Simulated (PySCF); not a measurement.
Gas-phase reaction: CuH + F = Cu + HF

Method: PySCF energies plus ideal-gas RRHO corrections (1 bar). † marks an energy on the PBE0/def2-TZVP geometry and frequencies; other levels use their own. CCSD(T) freezes the core. Open shells (unrestricted): F (multiplicity 2, electronic degeneracy 6), Cu (multiplicity 2); the rest are closed-shell singlets. Spin-orbit splitting is ignored; it lowers the true energy and changes the entropy of F. Cu: all electrons, no relativistic terms. CCSD(T) isn't extrapolated to the basis-set limit; its ΔH°(298 K) is -279.3 kJ in def2-SVP and -303.6 kJ in def2-TZVPP. The harmonic model lacks anharmonicity and excited electronic states, which grow with temperature; levels with a mode under 35 cm⁻¹ are left out. Warning, large T1 diagnostic: CuH (CCSD(T)/def2-SVP†).

ΔH° and ΔS° at 298 K: CCSD(T)/def2-SVP† -279 kJ, -17 J/K; HF/def2-TZVP† -257 kJ, -17 J/K; PBE/def2-SVP -269 kJ, -16 J/K; PBE/def2-TZVP† -306 kJ, -17 J/K; PBE0/def2-QZVP† -309 kJ, -17 J/K; PBE0/def2-SVP† -279 kJ, -17 J/K.

### Question
With the heat capacities included, give log10 K (1 bar) at 500, 800, 1400, 1800, 2500 K from CCSD(T)/def2-SVP†, HF/def2-TZVP†, PBE/def2-SVP, PBE/def2-TZVP†, PBE0/def2-QZVP†, PBE0/def2-SVP†.

### Answer
```tsv
T (K)	CCSD(T)/def2-SVP†	HF/def2-TZVP†	PBE/def2-SVP	PBE/def2-TZVP†	PBE0/def2-QZVP†	PBE0/def2-SVP†
500	28.3	25.9	27.2	31.0	31.4	28.2
800	17.3	15.8	16.7	19.1	19.3	17.3
1400	9.5	8.6	9.1	10.5	10.6	9.5
1800	7.1	6.5	6.8	7.9	8.0	7.1
2500	4.8	4.3	4.6	5.4	5.4	4.8
```
